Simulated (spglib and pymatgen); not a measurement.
## KBaPSe$_{4}$: one structure

Input:

```xyz
28
Lattice="12.7145 0.0000 0.0000 0.0000 7.1202 0.0000 0.0000 0.0000 10.3159" Properties=species:S:1:pos:R:3 pbc="T T T"
K      1.6582     1.7800     3.4391
K     11.0563     5.3401     6.8768
K      4.6990     5.3401     8.5970
K      8.0155     1.7800     1.7188
Ba     8.1639     1.7800     6.3889
Ba     4.5507     5.3401     3.9269
Ba    10.9079     5.3401     1.2310
Ba     1.8066     1.7800     9.0849
P      4.1508     1.7800     6.2344
P      8.5637     5.3401     4.0815
P      2.2065     5.3401     1.0765
P     10.5080     1.7800     9.2394
Se    11.7454     1.7800     0.7809
Se     0.9691     5.3401     9.5349
Se     7.3264     5.3401     5.9388
Se     5.3882     1.7800     4.3770
Se     5.3336     1.7800     8.1164
Se     7.3809     5.3401     2.1994
Se     1.0236     5.3401     2.9585
Se    11.6909     1.7800     7.3574
Se     3.5223     0.0097     1.0932
Se     9.1922     7.1105     9.2227
Se     2.8350     7.1105     6.2511
Se     9.8796     0.0097     4.0648
Se     9.8796     3.5504     4.0648
Se     2.8350     3.5698     6.2511
Se     9.1922     3.5698     9.2227
Se     3.5223     3.5504     1.0932
```

### Question
Reduce this cell to its standard setting and name the space group.

### Answer
Orthorhombic, point group mmm, Pearson symbol oP28; the primitive cell holds 28 atoms. Sites, in one of the equivalent choices of origin:

Space group Pnma (No. 62); a = 12.7145 Å, b = 7.1202 Å, c = 10.3159 Å, α = β = γ = 90.00°

```json
[
 {"atom": "K", "site": "4c", "symmetry": ".m.", "x": "0.1304", "y": "0.2500", "z": "0.3334"},
 {"atom": "Ba", "site": "4c", "symmetry": ".m.", "x": "0.1421", "y": "0.2500", "z": "0.8807"},
 {"atom": "P", "site": "4c", "symmetry": ".m.", "x": "0.1735", "y": "0.7500", "z": "0.1043"},
 {"atom": "Se", "site": "4c", "symmetry": ".m.", "x": "0.4238", "y": "0.2500", "z": "0.4243"},
 {"atom": "Se", "site": "4c", "symmetry": ".m.", "x": "0.0805", "y": "0.7500", "z": "0.2868"},
 {"atom": "Se", "site": "8d", "symmetry": "1", "x": "0.2770", "y": "0.0014", "z": "0.1060"}
]
```

Structure: Materials Project mp-18156, relaxed with DFT. Analysis: spglib and pymatgen, 0.01 Å.
